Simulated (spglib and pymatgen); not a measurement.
```cif
data_Eu4Se16Y8
_chemical_formula_sum 'Y8 Eu4 Se16'
_space_group_name_H-M_alt 'Pnma'
_space_group_IT_number 62
_space_group_name_Hall '-P 2ac 2n'
_cell_length_a 12.49022
_cell_length_b 4.12432
_cell_length_c 14.89894
_cell_angle_alpha 90.000
_cell_angle_beta 90.000
_cell_angle_gamma 90.000
loop_
_space_group_symop_operation_xyz
  'x, y, z'
  '-x, -y, -z'
  '-x+1/2, -y, z+1/2'
  'x+1/2, y, -z+1/2'
  'x+1/2, -y+1/2, -z+1/2'
  '-x+1/2, y+1/2, z+1/2'
  '-x, y+1/2, -z'
  'x, -y+1/2, z'
loop_
_atom_site_label
_atom_site_type_symbol
_atom_site_symmetry_multiplicity
_atom_site_Wyckoff_symbol
_atom_site_fract_x
_atom_site_fract_y
_atom_site_fract_z
_atom_site_occupancy
Y1 Y 4 c 0.43415 0.25000 0.38888 1
Y2 Y 4 c 0.08226 0.75000 0.40166 1
Eu1 Eu 4 c 0.25769 0.25000 0.16393 1
Se1 Se 4 c 0.20728 0.25000 0.82287 1
Se2 Se 4 c 0.13256 0.25000 0.53010 1
Se3 Se 4 c 0.02423 0.25000 0.28469 1
Se4 Se 4 c 0.08976 0.75000 0.07859 1
```

Q: Treat the ions as point charges Eu +2, Y +3, Se -2: what are the Madelung potentials and the lattice sum per formula unit?

A: Ewald energy -157.57 eV per Eu(YSe2)2 (-15203 kJ/mol). Potentials: Y (4c at 0.434, 0.250, 0.389) -24.05 V, Y (4c at 0.082, 0.750, 0.402) -23.95 V, Eu (4c) -17.10 V, Se (4c at 0.207, 0.250, 0.823) 17.17 V, Se (4c at 0.133, 0.250, 0.530) 17.60 V, Se (4c at 0.024, 0.250, 0.285) 16.65 V, Se (4c at 0.090, 0.750, 0.079) 17.04 V (zero of potential: the cell average). This is the point-charge term alone, without repulsion, polarisation or covalency.

Coordinates from mp-1193787 of the Materials Project (computed, not measured). Analysis: spglib and pymatgen, 0.01 Å.
